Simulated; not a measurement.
Input file for the program: R-PBE/def2-TZVPP on C2H6GeO (SMILES C=[CH][GeH2][OH]), a point of a torsion scan.

Input for the program:
```yaml
crystal:
  periodic: [false, false, false]
  atoms:
    - {symbol: C, position_ang: [1.85012994, -0.07846651, 0.13565700]}
    - {symbol: C, position_ang: [0.70607257, 0.14526145, -0.48781573]}
    - {symbol: Ge, position_ang: [-1.01271106, 0.37341579, 0.42319305]}
    - {symbol: O, position_ang: [-2.13255073, -0.85221407, -0.12261950]}
    - {symbol: H, position_ang: [1.90121151, -0.12837774, 1.21223430]}
    - {symbol: H, position_ang: [2.78377603, -0.21228974, -0.39055658]}
    - {symbol: H, position_ang: [0.69271027, 0.19488743, -1.57095440]}
    - {symbol: H, position_ang: [-1.75585379, 1.63180595, 0.08514150]}
    - {symbol: H, position_ang: [-0.85632621, 0.23138862, 1.92030112]}
    - {symbol: H, position_ang: [-1.76790584, -1.69171726, -0.39196790]}
basis:
  gaussian:
    orbitals: def2-TZVPP
hamiltonian:
  xc: {name: PBE}
scf: {lower_state_search: off}
```

It printed:

```
WARN dft: RAYON_NUM_THREADS=1 ignored (pool sized by the plan → 1); use --threads N
Functional definition: PBE
these checks for a lower state are left out or cut short: stability, starts, cluster_reference, orbital_swaps, neighbouring_geometries, increment
integrals: 0.14 GiB planned
1223 factors; their error is unknown
mean field: 0.99 GiB planned
mean field evaluation 1: about -60709.9701 eV, gradient 8.8e1 eV
mean field evaluation 2: about -60664.0419 eV, gradient 1.7e2 eV
mean field evaluation 4: about -60724.0989 eV, gradient 1.7e1 eV
mean field evaluation 8: about -60724.6899 eV, gradient 1.4e-1 eV
mean field evaluation 16: about -60724.6661 eV, gradient 2.3e-4 eV
mean field -60724.66611324 eV, -2231.5903190044 hartree, gradient 4.1e-6 eV, S^2 0.000000; 0 other end points of the search recorded, 0 dependent functions left out
reference -60724.66615500 eV, -2231.5903205391 hartree; 29, 29 occupied and 196, 196 virtual orbitals, 1223 factors
Total energy: -60724.66615500 eV, -2231.5903205391 hartree
Checks for a lower state left out: stability, starts, cluster_reference, orbital_swaps, neighbouring_geometries, increment
```

The calculation finished and met its thresholds.

Cost: very roughly 1.9 core-seconds.
